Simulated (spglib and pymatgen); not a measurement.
Space group Pmc2₁ (No. 26); a = 3.713 Å, b = 6.960 Å, c = 5.771 Å, α = 90.00°, β = 90.00°, γ = 90.00°

| atom | site | symmetry | x | y | z |
|---|---|---|---|---|---|
| Mn | 2b | m.. | 0.5000 | 0.0675 | 0.9675 |
| Mn | 2a | m.. | 0.0000 | 0.4409 | 0.0228 |
| Co | 2b | m.. | 0.5000 | 0.3178 | 0.3481 |
| Co | 2a | m.. | 0.0000 | 0.1974 | 0.6652 |
| Si | 2b | m.. | 0.5000 | 0.6264 | 0.2338 |
| Ge | 2a | m.. | 0.0000 | 0.1300 | 0.2625 |

All Mn atoms are moved by 0.15 Å along [010], the rest is kept.

What space group results, and how do the sites split?

Monoclinic, point group m (order 2, from 4), Pearson symbol mP12. Geometry alone; nothing is said of energy. Sites in one of the equivalent settings:

Space group Pm (No. 6); a = 5.771 Å, b = 3.713 Å, c = 6.960 Å, α = 90.00°, β = 90.00°, γ = 90.00°

```csv
atom,site,symmetry,x,y,z
Mn,1b,m,0.5325,0.5000,0.0459
Mn,1b,m,0.0325,0.5000,0.9110
Mn,1a,m,0.4772,0.0000,0.4193
Mn,1a,m,0.9772,0.0000,0.5376
Co,1b,m,0.6519,0.5000,0.6822
Co,1b,m,0.1519,0.5000,0.3178
Co,1a,m,0.3348,0.0000,0.8026
Co,1a,m,0.8348,0.0000,0.1974
Si,1b,m,0.2662,0.5000,0.6264
Si,1b,m,0.7662,0.5000,0.3736
Ge,1a,m,0.7375,0.0000,0.8700
Ge,1a,m,0.2375,0.0000,0.1300
```

The structure is the DFT-relaxed one (GGA, GGA+U or r2SCAN) of Materials Project entry mp-1222109. (spglib and pymatgen; tolerance 0.01 Å.)
